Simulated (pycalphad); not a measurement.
**Phase fractions of Ti-18.4Fe (wt.%)**

Computed with pycalphad from the COST 507 light-alloy database (1999), at 1 atm. These are 1990s assessments: newer ones move some temperatures and phases. Amounts are mole fractions of atoms. Diffusion is slow at the low end, where real alloys seldom reach equilibrium.

| T (K) | liquid | bcc | FETI | hcp |
|---|---|---|---|---|
| 1650 | 1.000 | - | - | - |
| 1550 | 0.674 | 0.326 | - | - |
| 1450 | 0.048 | 0.952 | - | - |
| 1050 | - | 1.000 | - | - |
| 950 | - | 0.946 | 0.054 | - |
| 850 | - | 0.896 | 0.104 | - |
| 750 | - | - | 0.324 | 0.676 |
| 650 | - | - | 0.324 | 0.676 |
| 550 | - | - | 0.324 | 0.676 |

Database names, with the compositions (at.%) that they take in these runs: FETI: Ti 50 Fe 50.
